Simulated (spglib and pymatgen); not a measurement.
**Eu$_{2}$Si$_{4}$IrPd$_{3}$: a form to analyse**

The cell below is in an arbitrary setting: basis, origin, orientation and order of atoms are not standard.

```xyz
10
Lattice="1.8067 9.4649 -5.3113 -1.6651 -1.6486 -3.5043 -3.6433 7.7008 -6.9629" Properties=species:S:1:pos:R:3 pbc="T T T"
Eu    -1.9474    11.1302    -9.6548
Eu    -3.6832     5.5731    -8.7512
Ir    -3.2745    12.6430   -12.2715
Pd    -3.3453     8.7349    -7.8637
Pd    -2.3562     4.0602    -6.1344
Pd    -0.6203     9.6170    -7.0379
Si    -1.2727     3.6984    -3.9435
Si    -0.7902     1.4182    -3.1000
Si    -1.1972     7.5843    -8.3431
Si    -0.7147     5.3041    -7.4996
```

Q: Determine the space group and list the independent atoms.

A: Tetragonal, point group -42m, Pearson symbol tP10; the primitive cell holds 10 atoms. Sites, in one of the equivalent choices of origin:

Space group P-4m2 (No. 115); a = 4.216 Å, b = 4.216 Å, c = 10.163 Å, α = 90.00°, β = 90.00°, γ = 90.00°

```json
[
 {"atom": "Eu", "site": "2g", "symmetry": "2mm.", "x": "0.0000", "y": "0.5000", "z": "0.2500"},
 {"atom": "Si", "site": "2g", "symmetry": "2mm.", "x": "0.5000", "y": "0.0000", "z": "0.1269"},
 {"atom": "Si", "site": "2g", "symmetry": "2mm.", "x": "0.5000", "y": "0.0000", "z": "0.3708"},
 {"atom": "Pd", "site": "1d", "symmetry": "-4m2", "x": "0.0000", "y": "0.0000", "z": "0.5000"},
 {"atom": "Pd", "site": "1a", "symmetry": "-4m2", "x": "0.0000", "y": "0.0000", "z": "0.0000"},
 {"atom": "Pd", "site": "1c", "symmetry": "-4m2", "x": "0.5000", "y": "0.5000", "z": "0.5000"},
 {"atom": "Ir", "site": "1b", "symmetry": "-4m2", "x": "0.5000", "y": "0.5000", "z": "0.0000"}
]
```

The structure is the DFT-relaxed one (GGA, GGA+U or r2SCAN) of Materials Project entry mp-1225244. By spglib and pymatgen, symprec 0.01 Å.
